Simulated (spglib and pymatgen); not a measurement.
## K3Ta2Cu3Se8 in C2/c

Space group C2/c (No. 15); a = 24.495 Å, b = 5.708 Å, c = 15.012 Å, α = 90.00°, β = 120.96°, γ = 90.00°

```
atom  site  symmetry       x       y       z
----  ----  --------  ------  ------  ------
K       8f         1  0.3073  0.0402  0.4047
K       4a        -1  0.0000  0.0000  0.0000
Ta      8f         1  0.1244  0.2822  0.2784
Cu      4e         2  0.0000  0.2755  0.2500
Cu      8f         1  0.3775  0.2816  0.2206
Se      8f         1  0.0911  0.0412  0.3755
Se      8f         1  0.0354  0.5231  0.1564
Se      8f         1  0.1567  0.0315  0.1841
Se      8f         1  0.2882  0.0293  0.1075
```

Task: Decompose the zone-centre vibrations into irreducible representations and say which are IR or Raman active.

Result: Point group 2/m, 32 atoms in the primitive cell, 96 modes. Γ = 22Ag + 23Bg + 25Au + 26Bu. Acoustic: Au + 2Bu. IR active: 24Au + 24Bu. Raman active: 22Ag + 23Bg. Silent: none. (Labels as in phonopy's character tables, standard setting.)

Structure: Materials Project mp-1200105, relaxed with DFT. By spglib and pymatgen, symprec 0.01 Å.
